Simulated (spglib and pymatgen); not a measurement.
An unreduced description of a crystal follows.

```cif
data_Ga2S2
_chemical_formula_sum 'Ga2 S2'
_space_group_name_H-M_alt 'P 1'
_space_group_IT_number 1
_cell_length_a 16.11349
_cell_length_b 3.60365
_cell_length_c 8.25577
_cell_angle_alpha 77.394
_cell_angle_beta 157.985
_cell_angle_gamma 83.580
loop_
_space_group_symop_operation_xyz
  'x, y, z'
loop_
_atom_site_label
_atom_site_type_symbol
_atom_site_fract_x
_atom_site_fract_y
_atom_site_fract_z
_atom_site_occupancy
Ga1 Ga 0.87026 0.95286 0.04662 1
Ga2 Ga 0.97190 0.95286 0.94498 1
S1 S 0.15914 0.95286 0.75774 1
S2 S 0.68303 0.95286 0.23385 1
```

**Question.** Find the space group, the conventional cell and the occupied Wyckoff positions.

**Answer.** Trigonal, point group -3m, Pearson symbol hR4; the primitive cell holds 4 atoms. Sites, in one of the equivalent choices of origin:

Space group R-3m, hexagonal axes (No. 166); a = 3.604 Å, b = 3.604 Å, c = 23.968 Å, α = 90.00°, β = 90.00°, γ = 120.00°

```json
[
 {"atom": "Ga", "site": "6c", "symmetry": "3m", "x": "0.0000", "y": "0.0000", "z": "0.0508"},
 {"atom": "S", "site": "6c", "symmetry": "3m", "x": "0.0000", "y": "0.0000", "z": "0.2381"}
]
```

Structure: Materials Project mp-9889, relaxed with DFT. By spglib and pymatgen, symprec 0.01 Å.
